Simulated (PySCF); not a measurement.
Gas-phase reaction: 2 GaCl₃ + C ⇌ 2 GaCl₂ + CCl₂

Computed with PySCF and rigid-rotor harmonic-oscillator thermochemistry at 1 bar. † marks an energy on the PBE0/def2-TZVP geometry and frequencies. MP2 freezes the core. Open shells (unrestricted): C (multiplicity 3), GaCl₂ (multiplicity 2); the rest are closed-shell singlets. Spin-orbit splitting is ignored; it lowers the true energy and changes the entropy of C. B3LYP is the form with VWN-RPA correlation. Ga: all electrons, no relativistic terms. GaCl₂: computed as isolated molecules; such fragments, hydroxides, amides, oligomers or adducts are transient or little studied in the gas. MP2 isn't extrapolated to the basis-set limit.

B3LYP/def2-TZVP† gives ΔH°(298 K) = 47 kJ.

Task: What do MP2/def2-TZVPP†, PBE0/def2-QZVP†, ωB97M-V/def2-TZVP† give?

Result: MP2/def2-TZVPP†: 131 kJ; PBE0/def2-QZVP†: 52 kJ; ωB97M-V/def2-TZVP†: 82 kJ. For scale, ΔH°(298 K) is 47 kJ at this level, 82 kJ at ωB97M-V/def2-TZVP†, and runs from -176 to 240 kJ over the 20 levels computed.
